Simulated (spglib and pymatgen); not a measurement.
```cif
data_Ca16Pd16Si12
_chemical_formula_sum 'Ca16 Si12 Pd16'
_space_group_name_H-M_alt 'C2/c'
_space_group_IT_number 15
_space_group_name_Hall '-C 2yc'
_cell_length_a 20.87949
_cell_length_b 5.69142
_cell_length_c 7.81697
_cell_angle_alpha 90.000
_cell_angle_beta 109.251
_cell_angle_gamma 90.000
loop_
_atom_site_label
_atom_site_type_symbol
_atom_site_symmetry_multiplicity
_atom_site_Wyckoff_symbol
_atom_site_fract_x
_atom_site_fract_y
_atom_site_fract_z
_atom_site_occupancy
Ca1 Ca 8 f 0.06775 0.13320 0.67329 1
Ca2 Ca 8 f 0.16961 0.37513 0.40669 1
Si1 Si 8 f 0.17209 0.13307 0.06655 1
Si2 Si 4 e 0.00000 0.38394 0.25000 1
Pd1 Pd 8 f 0.06158 0.36411 0.02418 1
Pd2 Pd 8 f 0.27813 0.36354 0.17996 1
```

Do the factor-group analysis of the Γ-point phonons.

Point group 2/m, 22 atoms in the primitive cell, 66 modes. Γ = 16Ag + 17Bg + 16Au + 17Bu. Acoustic: Au + 2Bu. IR active: 15Au + 15Bu. Raman active: 16Ag + 17Bg. Silent: none. (Labels as in phonopy's character tables, standard setting.)

Which tensor components does the point group allow?


| Property | Value |
|---|---|
| Point group | 2/m |
| Centre of inversion | yes |
| Chiral (Sohncke) group | no |
| Spontaneous polarisation | forbidden |
| Dielectric tensor | 4 independent; non-zero ε11, ε22, ε33, ε13 |
| Piezoelectric tensor | all zero |
| Elastic tensor | 13 independent; non-zero C11, C12, C13, C15, C22, C23, C25, C33, C35, C44, C46, C55, C66 |

(Cartesian frame: b along y, a along x; Voigt indices.)

Coordinates from mp-17185 of the Materials Project (computed, not measured). (spglib and pymatgen; tolerance 0.01 Å.)
